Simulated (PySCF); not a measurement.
From computed data to an observable: oscillator strength and radiative lifetime

Al(AsH2)(Me)(OH) (CH₆AlAsO), SMILES [CH3][Al]([OH])[AsH2].

The structure is a stationary point at PBE0-D3(BJ)/def2-SVP. The structure was generated by enumeration; whether it is a known compound was not checked. Other conformers were not sampled.

TDDFT-PBE/def2-SVPD (PySCF) puts the first singlet state with f over 0.02 at 5.02 eV (vertical), with the transition dipole (0.758, 0.470, -0.368) in atomic units.

### Question
Find the oscillator strength, the wavelength and the radiative lifetime that this transition would have in vacuum if emission retraced absorption.

### Answer

|μ|² = 0.9309 au, so |μ| = 2.45 D. ΔE = 5.02/27.211 = 0.1845 hartree. f = (2/3) ΔE |μ|² = 0.114 (the program prints 0.115).
λ = 1239.84/5.02 = 247 nm; ν = 40489 cm⁻¹.
Einstein's coefficient A = 0.6670 ν² f s⁻¹ (ν in cm⁻¹) = 1.3e8 s⁻¹, so τ = 1/A = 8.0 ns. This state is S2; the lower singlet has f = 0.009. The figure is the radiative limit of this one transition; relaxation, internal conversion, crossing to triplets and a medium change what is measured.
